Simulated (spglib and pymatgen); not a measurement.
CsMnCrF6: one structure

```cif
data_Cr4Cs4F24Mn4
_chemical_formula_sum 'Cs4 Mn4 Cr4 F24'
_space_group_name_H-M_alt 'Imma'
_space_group_IT_number 74
_space_group_name_Hall '-I 2b 2'
_cell_length_a 7.51111
_cell_length_b 7.63623
_cell_length_c 10.85272
_cell_angle_alpha 90.000
_cell_angle_beta 90.000
_cell_angle_gamma 90.000
loop_
_space_group_symop_operation_xyz
  'x, y, z'
  '-x, -y, -z'
  '-x, -y+1/2, z'
  'x, y+1/2, -z'
  'x, -y, -z'
  '-x, y, z'
  '-x, y+1/2, -z'
  'x, -y+1/2, z'
  'x+1/2, y+1/2, z+1/2'
  '-x+1/2, -y+1/2, -z+1/2'
  '-x+1/2, -y, z+1/2'
  'x+1/2, y, -z+1/2'
  'x+1/2, -y+1/2, -z+1/2'
  '-x+1/2, y+1/2, z+1/2'
  '-x+1/2, y, -z+1/2'
  'x+1/2, -y, z+1/2'
loop_
_atom_site_label
_atom_site_type_symbol
_atom_site_symmetry_multiplicity
_atom_site_Wyckoff_symbol
_atom_site_fract_x
_atom_site_fract_y
_atom_site_fract_z
_atom_site_occupancy
Cs1 Cs 4 e 0.00000 0.25000 0.62858 1
Mn1 Mn 4 a 0.00000 0.00000 0.00000 1
Cr1 Cr 4 c 0.25000 0.25000 0.25000 1
F1 F 4 e 0.00000 0.25000 0.30709 1
F2 F 4 e 0.00000 0.75000 0.07947 1
F3 F 16 j 0.20545 0.06707 0.12902 1
```

Task: List the strongest reflections for Cu Kα radiation (λ = 1.54184 Å).

Result: Simulated powder pattern, Cu Kα, λ = 1.54184 Å (kinematic, ideal powder, no thermal factors, no anomalous dispersion; the 30 strongest lines at most, above 1 %, up to 2θ = 90°):

| 2θ (°) | I/Imax (%) | hkl |
|---|---|---|
| 23.30 | 20 | (020) |
| 23.34 | 70 | (112) |
| 23.69 | 15 | (200) |
| 27.28 | 45 | (013) |
| 27.36 | 50 | (103) |
| 27.46 | 85 | (121) |
| 27.72 | 100 | (211) |
| 28.59 | 26 | (022) |
| 28.91 | 19 | (202) |
| 33.47 | 13 | (220) |
| 36.24 | 9.7 | (123) |
| 36.44 | 12 | (213) |
| 40.97 | 8.8 | (132) |
| 43.47 | 26 | (033) |
| 43.77 | 9.8 | (231) |
| 43.98 | 25 | (303) |
| 44.05 | 13 | (321) |
| 47.63 | 15 | (040) |
| 47.72 | 69 | (224) |
| 48.48 | 19 | (400) |
| 53.47 | 14 | (116) |
| 53.87 | 9.1 | (240) |
| 54.09 | 14 | (332) |
| 55.65 | 9.8 | (035) |
| 55.81 | 15 | (143) |
| 56.52 | 12 | (413) |
| 66.24 | 9.5 | (127) |
| 66.67 | 9.0 | (251) |
| 67.13 | 9.4 | (433) |
| 70.32 | 8.9 | (440) |

Structure: Materials Project mp-1228863, relaxed with DFT. Analysis: spglib and pymatgen, 0.01 Å.
